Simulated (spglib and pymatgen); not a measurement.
**TaCoB$_{2}$ in Pnma**

Space group Pnma (No. 62); a = 5.946 Å, b = 3.161 Å, c = 8.179 Å, α = 90.00°, β = 90.00°, γ = 90.00°

| atom | site | symmetry | x | y | z |
|---|---|---|---|---|---|
| Ta | 4c | .m. | 0.1386 | 0.2500 | 0.8688 |
| Co | 4c | .m. | 0.4913 | 0.2500 | 0.1139 |
| B | 4c | .m. | 0.2330 | 0.2500 | 0.5772 |
| B | 4c | .m. | 0.1636 | 0.2500 | 0.1713 |

How many optical modes are there at Γ, of which symmetry, and which show in IR and Raman spectra?

Point group mmm, 16 atoms in the primitive cell, 48 modes. Γ = 8Ag + 4B1g + 8B2g + 4B3g + 4Au + 8B1u + 4B2u + 8B3u. Acoustic: B1u + B2u + B3u. IR active: 7B1u + 3B2u + 7B3u. Raman active: 8Ag + 4B1g + 8B2g + 4B3g. Silent: 4Au. (Labels as in phonopy's character tables, standard setting.)

The structure is the DFT-relaxed one (GGA, GGA+U or r2SCAN) of Materials Project entry mp-1189690. Analysis: spglib and pymatgen, 0.01 Å.
